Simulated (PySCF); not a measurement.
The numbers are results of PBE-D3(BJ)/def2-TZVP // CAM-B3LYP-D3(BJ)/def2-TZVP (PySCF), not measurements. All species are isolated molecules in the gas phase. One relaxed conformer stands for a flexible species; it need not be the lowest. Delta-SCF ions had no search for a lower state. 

Reference species (SMILES): `BB1BC1` (neutral, multiplicity 1).

S1 oscillator strength: 0.007
vertical ionisation energy (Delta-SCF): 9.45 eV
LUMO: -2.90 eV
HOMO–LUMO gap: 3.30 eV

Changed species: `BBB=C`.

### Question
Predict the effect on the S1 oscillator strength, vertical ionisation energy (Delta-SCF), LUMO and HOMO–LUMO gap.

### Answer
the S1 oscillator strength is nearly the same; the vertical ionisation energy (Delta-SCF) falls by 0.28 eV, to 9.17 eV; the LUMO falls by 0.18 eV, to -3.08 eV; the HOMO–LUMO gap drops by 0.30 eV, to 3.00 eV.
